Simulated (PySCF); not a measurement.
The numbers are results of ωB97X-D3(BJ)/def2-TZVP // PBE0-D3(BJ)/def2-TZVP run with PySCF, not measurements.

```python
import json, numpy as np
from pyscf import gto, dft
from fastk import lowrank_exchange
atoms = """
F     -0.709667     1.368835    -0.400531
Si    -0.071757    -0.002237     0.007947
F     -0.686586    -1.125381    -0.894358
F     -0.447214    -0.300937     1.499063
Cl     1.915225     0.059721    -0.212121
"""
def scf(charge, spin, dm0=None):
    mol = gto.M(atom=atoms, basis='def2-tzvp', ecp={}, charge=charge, spin=spin, verbose=4, max_memory=5040)
    mf = dft.KS(mol, xc='wb97x-d3bj').density_fit(auxbasis="def2-universal-jkfit")
    mf.grids.level = 3
    mf.conv_tol = 1e-8
    mf.max_cycle = 60
    mf.kernel(dm0)
    if not mf.converged:
        mf = mf.newton().run(mf.mo_coeff, mf.mo_occ).undo_soscf()
    return mf
mf = scf(0, 0)
lowrank_exchange(mf)  # same exchange matrices as the stock routine, built faster for response steps
e, occ = np.ravel(mf.mo_energy), np.ravel(mf.mo_occ)
ev = 27.211386245988
occupied, empty = np.sort(e[occ > 0]) * ev, np.sort(e[occ == 0]) * ev
print("highest occupied levels (eV):", np.round(occupied[-6:], 3))
print("lowest empty levels (eV):", np.round(empty[:6], 3))
res = dict(converged=bool(mf.converged), energy=mf.e_tot, dispersion=float(mf.get_dispersion()) if mf.do_disp() else 0.0, nlc=bool(mf.do_nlc()), nao=mf.mol.nao, cycles=mf.cycles,
           occupied=occupied[-8:].tolist(), empty=empty[:8].tolist(), dipole=mf.dip_moment().tolist(), s2=float(mf.spin_square()[0]),
           mulliken=mf.mulliken_pop(verbose=3)[1].tolist(), meta_lowdin=mf.mulliken_meta(verbose=3)[1].tolist())
mf.grids = dft.gen_grid.Grids(mf.mol).set(level=1).build()  # coarser grid for the response steps
for singlet, n in ((True, 6), (False, 3)):
    td = mf.TDA(); td.singlet = singlet; td.nstates = n; td.conv_tol = 1e-4; td.kernel(); td.analyze(verbose=3)
    res["singlets" if singlet else "triplets"] = dict(e=(td.e * ev).tolist(), converged=np.ravel(td.converged).tolist(), f=td.oscillator_strength().tolist() if singlet else None)
dm = mf.make_rdm1()
res["vertical"] = []
for charge, spin in [(1, 1)]:
    ion = scf(charge, spin, np.array([dm / 2, dm / 2]) if dm.ndim == 2 else dm.sum(0))
    res["vertical"].append(dict(charge=charge, spin=spin, energy=ion.e_tot, converged=bool(ion.converged), s2=float(ion.spin_square()[0]), homo=float(np.ravel(ion.mo_energy)[np.ravel(ion.mo_occ) > 0].max() * ev)))
json.dump(res, open("result.json", "w"))
```

Output (fastk is a local helper that only speeds up exchange builds; the second block of atomic charges is the meta-Löwdin one):

```
nuclear repulsion = 323.877162938328
number of shells = 59
number of NR pGTOs = 264
number of NR cGTOs = 167
basis = def2-tzvp
ecp = {}

******** <class 'pyscf.df.df_jk.DFRKS'> ********
method = DFRKS
initial guess = minao
damping factor = 0
level_shift factor = 0
DIIS = <class 'pyscf.scf.diis.CDIIS'>
diis_start_cycle = 1
diis_space = 8
diis_damp = 0
SCF conv_tol = 1e-08
SCF conv_tol_grad = None
SCF max_cycles = 60
direct_scf = False
XC library pyscf.dft.libxc version 7.1.2
    S. Lehtola, C. Steigemann, M. J. T. Oliveira, and M. A. L. Marques,  SoftwareX 7, 1–5 (2018)
XC functionals = wb97x-d3bj
    N. Mardirossian and M. Head-Gordon,  Phys. Chem. Chem. Phys. 16, 9904–9924 (2014)
radial grids:
    Treutler-Ahlrichs [JCP 102, 346 (1995); DOI:10.1063/1.469408] (M4) radial grids

becke partition: Becke, JCP 88, 2547 (1988); DOI:10.1063/1.454033
grids dens level: 3
symmetrized grids: False
small_rho_cutoff = 0
Initial guess from minao.
tot grids = 80848
******** <class 'pyscf.df.df.DF'> ********
auxbasis = def2-universal-jkfit
Create RSH-DF object <pyscf.df.df.DF object at 0xa23457a6990> for omega=0.3
******** <class 'pyscf.df.df.DF'> ********
auxbasis = auxmol.basis = def2-universal-jkfit
Calc dispersion correction with DFTD3.
Parameters: xc=wb97x, version=d3bj, atm=False
init E= -1050.14494877326
  HOMO = -0.459024308908731  LUMO = 0.000133334004381425  gap/eV = 12.49432
cycle= 1 E= -1049.55852983061  delta_E= 0.586  |g|= 0.862  |ddm|= 2.12
  HOMO = -0.476413598538193  LUMO = 0.0756621731795456  gap/eV = 15.02275
cycle= 2 E= -1049.5667847928  delta_E= -0.00825  |g|= 0.935  |ddm|= 0.859
  HOMO = -0.477834124637277  LUMO = 0.0887070565212525  gap/eV = 15.41637
cycle= 3 E= -1049.68308791328  delta_E= -0.116  |g|= 0.0453  |ddm|= 0.383
  HOMO = -0.478962558365683  LUMO = 0.097164218008676  gap/eV = 15.67721
cycle= 4 E= -1049.6834876844  delta_E= -0.0004  |g|= 0.0181  |ddm|= 0.0461
  HOMO = -0.477005420093929  LUMO = 0.0963378474220189  gap/eV = 15.60146
cycle= 5 E= -1049.68355670662  delta_E= -6.9e-05  |g|= 0.00362  |ddm|= 0.017
  HOMO = -0.477451281888757  LUMO = 0.0962545977525646  gap/eV = 15.61133
cycle= 6 E= -1049.68355940049  delta_E= -2.69e-06  |g|= 0.000638  |ddm|= 0.00388
  HOMO = -0.477386436776408  LUMO = 0.096244752392595  gap/eV = 15.60930
cycle= 7 E= -1049.68355952928  delta_E= -1.29e-07  |g|= 0.000119  |ddm|= 0.00106
  HOMO = -0.477414709493201  LUMO = 0.0962374979134056  gap/eV = 15.60987
cycle= 8 E= -1049.68355953483  delta_E= -5.56e-09  |g|= 3.1e-05  |ddm|= 0.000232
  HOMO = -0.477406257023967  LUMO = 0.0962405096349984  gap/eV = 15.60972
Extra cycle  E= -1049.6835595351  delta_E= -2.62e-10  |g|= 1.48e-05  |ddm|= 3.98e-05
converged SCF energy = -1049.6835595351
highest occupied levels (eV): [-15.861 -15.861 -15.274 -14.807 -12.991 -12.991]
lowest empty levels (eV): [2.619 3.783 3.783 4.431 5.55  6.708]
Calc dispersion correction with DFTD3.
Parameters: xc=wb97x, version=d3bj, atm=False
Dipole moment(X, Y, Z, Debye):  0.60412,  0.01882, -0.06690
 ** Mulliken atomic charges  **
charge of    0F =     -0.25766
charge of    1Si =      0.93773
charge of    2F =     -0.25766
charge of    3F =     -0.25765
charge of    4Cl =     -0.16477
 ** Mulliken atomic charges  **
charge of    0F =     -0.47859
charge of    1Si =      1.68521
charge of    2F =     -0.47858
charge of    3F =     -0.47858
charge of    4Cl =     -0.24945
tot grids = 28632

******** <class 'pyscf.tdscf.rks.TDA'> for <class 'pyscf.df.df_jk.DFRKS'> ********
nstates = 6 singlet
deg_eia_thresh = 1.000e-03
wfnsym = None
conv_tol = 0.0001
eigh lindep = 1e-12
eigh level_shift = 0
eigh max_cycle = 100

Excitation energies (eV)
[ 9.6298839   9.62999766 10.64115204 10.74408945 10.74423718 11.30747917]

** Singlet excitation energies and oscillator strengths **
Excited State   1:      9.62988 eV    128.75 nm  f=0.0291
Excited State   2:      9.63000 eV    128.75 nm  f=0.0291
Excited State   3:     10.64115 eV    116.51 nm  f=0.0000
Excited State   4:     10.74409 eV    115.40 nm  f=0.0004
Excited State   5:     10.74424 eV    115.40 nm  f=0.0004
Excited State   6:     11.30748 eV    109.65 nm  f=0.0054

******** <class 'pyscf.tdscf.rks.TDA'> for <class 'pyscf.df.df_jk.DFRKS'> ********
nstates = 3 triplet
deg_eia_thresh = 1.000e-03
wfnsym = None
conv_tol = 0.0001
eigh lindep = 1e-12
eigh level_shift = 0
eigh max_cycle = 100

Excitation energies (eV)
[ 8.98704333  8.98711428 10.06354255]

** Triplet excitation energies and oscillator strengths **
Excited State   1:      8.98704 eV    137.96 nm  f=0.0000
Excited State   2:      8.98711 eV    137.96 nm  f=0.0000
Excited State   3:     10.06354 eV    123.20 nm  f=0.0000

nuclear repulsion = 323.877162938328
number of shells = 59
number of NR pGTOs = 264
number of NR cGTOs = 167
basis = def2-tzvp
ecp = {}

******** <class 'pyscf.df.df_jk.DFUKS'> ********
method = DFUKS
initial guess = minao
damping factor = 0
level_shift factor = 0
DIIS = <class 'pyscf.scf.diis.CDIIS'>
diis_start_cycle = 1
diis_space = 8
diis_damp = 0
SCF conv_tol = 1e-08
SCF conv_tol_grad = None
SCF max_cycles = 60
direct_scf = False
number electrons alpha = 29  beta = 28
XC library pyscf.dft.libxc version 7.1.2
    S. Lehtola, C. Steigemann, M. J. T. Oliveira, and M. A. L. Marques,  SoftwareX 7, 1–5 (2018)
XC functionals = wb97x-d3bj
    N. Mardirossian and M. Head-Gordon,  Phys. Chem. Chem. Phys. 16, 9904–9924 (2014)
radial grids:
    Treutler-Ahlrichs [JCP 102, 346 (1995); DOI:10.1063/1.469408] (M4) radial grids

becke partition: Becke, JCP 88, 2547 (1988); DOI:10.1063/1.454033
grids dens level: 3
symmetrized grids: False
small_rho_cutoff = 0
tot grids = 80848
******** <class 'pyscf.df.df.DF'> ********
auxbasis = def2-universal-jkfit
Create RSH-DF object <pyscf.df.df.DF object at 0xa2307c61790> for omega=0.3
******** <class 'pyscf.df.df.DF'> ********
auxbasis = auxmol.basis = def2-universal-jkfit
Calc dispersion correction with DFTD3.
Parameters: xc=wb97x, version=d3bj, atm=False
init E= -1049.6835595351
  alpha nocc = 29  HOMO = -0.477410500079201  LUMO = 0.0962391357686822

WARN: beta  nocc = 28  HOMO -0.477410895150167 >= LUMO -0.477410500079201

WARN: HOMO -0.477410500079201 >= LUMO -0.477410500079201

cycle= 1 E= -1049.13667023466  delta_E= 0.547  |g|= 0.289  |ddm|= 0.54
  alpha nocc = 29  HOMO = -0.755842935870334  LUMO = -0.206962171995549
  beta  nocc = 28  HOMO = -0.754501748946982  LUMO = -0.614897795340021
  HOMO = -0.754501748947  LUMO = -0.61489779534  gap/eV = 3.79882
cycle= 2 E= -1049.17941809487  delta_E= -0.0427  |g|= 0.186  |ddm|= 0.456
  alpha nocc = 29  HOMO = -0.777434257281862  LUMO = -0.160587091473449
  beta  nocc = 28  HOMO = -0.775298232382111  LUMO = -0.528158198737664
  HOMO = -0.775298232382  LUMO = -0.528158198738  gap/eV = 6.72502
cycle= 3 E= -1049.18998912647  delta_E= -0.0106  |g|= 0.0493  |ddm|= 0.151
  alpha nocc = 29  HOMO = -0.764466220742841  LUMO = -0.151613555547536
  beta  nocc = 28  HOMO = -0.762174842648629  LUMO = -0.513811941765624
  HOMO = -0.762174842649  LUMO = -0.513811941766  gap/eV = 6.75830
cycle= 4 E= -1049.19061427856  delta_E= -0.000625  |g|= 0.0203  |ddm|= 0.0298
  alpha nocc = 29  HOMO = -0.766578009040086  LUMO = -0.149190323989128
  beta  nocc = 28  HOMO = -0.764356098301676  LUMO = -0.508640373024981
  HOMO = -0.764356098302  LUMO = -0.508640373025  gap/eV = 6.95838
cycle= 5 E= -1049.19081564733  delta_E= -0.000201  |g|= 0.00626  |ddm|= 0.0154
  alpha nocc = 29  HOMO = -0.766001496869238  LUMO = -0.14973876329995
  beta  nocc = 28  HOMO = -0.763821978684483  LUMO = -0.508066056071272
  HOMO = -0.763821978684  LUMO = -0.508066056071  gap/eV = 6.95947
cycle= 6 E= -1049.19086930009  delta_E= -5.37e-05  |g|= 0.00261  |ddm|= 0.00852
  alpha nocc = 29  HOMO = -0.765380116275046  LUMO = -0.14985741302482
  beta  nocc = 28  HOMO = -0.763309414321826  LUMO = -0.508057934076277
  HOMO = -0.763309414322  LUMO = -0.508057934076  gap/eV = 6.94575
cycle= 7 E= -1049.19088758879  delta_E= -1.83e-05  |g|= 0.00183  |ddm|= 0.00483
  alpha nocc = 29  HOMO = -0.765158695329907  LUMO = -0.150032563872055
  beta  nocc = 28  HOMO = -0.76316343603651  LUMO = -0.508051822652952
  HOMO = -0.763163436037  LUMO = -0.508051822653  gap/eV = 6.94194
cycle= 8 E= -1049.19089723104  delta_E= -9.64e-06  |g|= 0.000893  |ddm|= 0.00411
  alpha nocc = 29  HOMO = -0.764941744320252  LUMO = -0.150192758220495
  beta  nocc = 28  HOMO = -0.763039367140991  LUMO = -0.508055954778136
  HOMO = -0.763039367141  LUMO = -0.508055954778  gap/eV = 6.93845
cycle= 9 E= -1049.19090067174  delta_E= -3.44e-06  |g|= 0.000348  |ddm|= 0.00312
  alpha nocc = 29  HOMO = -0.764793111947126  LUMO = -0.150205534501529
  beta  nocc = 28  HOMO = -0.762941394225653  LUMO = -0.508096197842661
  HOMO = -0.762941394226  LUMO = -0.508096197843  gap/eV = 6.93469
cycle= 10 E= -1049.19090114782  delta_E= -4.76e-07  |g|= 7.73e-05  |ddm|= 0.00146
  alpha nocc = 29  HOMO = -0.76478605033396  LUMO = -0.150194950977264
  beta  nocc = 28  HOMO = -0.762942865738487  LUMO = -0.508078815820717
  HOMO = -0.762942865738  LUMO = -0.508078815821  gap/eV = 6.93520
cycle= 11 E= -1049.19090116188  delta_E= -1.41e-08  |g|= 4.55e-05  |ddm|= 0.000176
  alpha nocc = 29  HOMO = -0.76478501451314  LUMO = -0.150194125941623
  beta  nocc = 28  HOMO = -0.76294313476701  LUMO = -0.508077012156782
  HOMO = -0.762943134767  LUMO = -0.508077012157  gap/eV = 6.93526
cycle= 12 E= -1049.19090116396  delta_E= -2.08e-09  |g|= 2.03e-05  |ddm|= 4.58e-05
  alpha nocc = 29  HOMO = -0.764785191530003  LUMO = -0.150194760387814
  beta  nocc = 28  HOMO = -0.762943609537128  LUMO = -0.50807911342374
  HOMO = -0.762943609537  LUMO = -0.508079113424  gap/eV = 6.93522
Extra cycle  E= -1049.19090116484  delta_E= -8.83e-10  |g|= 1.78e-05  |ddm|= 3.17e-05
converged SCF energy = -1049.19090116484  <S^2> = 0.75351106  2S+1 = 2.003508
```

Cost: roughly 110 core-seconds.
